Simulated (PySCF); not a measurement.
Gas-phase reaction: Ga2H6 + C4H8 (isobutene) = 2 GaH(CH3)2

Energies from PySCF, thermal terms from the rigid-rotor harmonic-oscillator model, ideal gas at 1 bar. † marks an energy on the PBE0/def2-TZVP geometry and frequencies; other levels use their own. MP2 freezes the core. 6-31G* has spherical d functions here. All species are closed-shell singlets. B3LYP is the form with VWN-RPA correlation. Ga: all electrons, no relativistic terms. Methyl groups turn as free rotors in GaH(CH3)2. Ga2H6, GaH(CH3)2: computed as isolated molecules; such fragments, hydroxides, amides, oligomers or adducts are transient or little studied in the gas. MP2 isn't extrapolated to the basis-set limit; its ΔH°(298 K) is -78.7 kJ in def2-SVP and -103.9 kJ in def2-TZVPP. The harmonic model lacks anharmonicity and excited electronic states, which grow with temperature; levels with a mode under 35 cm⁻¹ are left out. Internal rotation in C4H8 (isobutene) is treated as a harmonic vibration of one conformer, which makes the entropy rough.

ΔH° and ΔS° at 298 K: B3LYP/6-31G* -87 kJ, 51 J/K; HF/def2-TZVP† -81 kJ, 53 J/K; MP2/def2-SVP† -79 kJ, 53 J/K; MP2/def2-TZVPP† -104 kJ, 53 J/K.

### Question
With the heat capacities included, give log10 K (1 bar) at 800, 1200, 1400, 1800, 2500 K from B3LYP/6-31G*, HF/def2-TZVP†, MP2/def2-SVP†, MP2/def2-TZVPP†.

### Answer
```tsv
T (K)	B3LYP/6-31G*	HF/def2-TZVP†	MP2/def2-SVP†	MP2/def2-TZVPP†
800	8.2	8.0	7.8	9.5
1200	6.1	6.0	5.9	7.0
1400	5.4	5.4	5.3	6.3
1800	4.5	4.6	4.5	5.2
2500	3.5	3.6	3.6	4.1
```
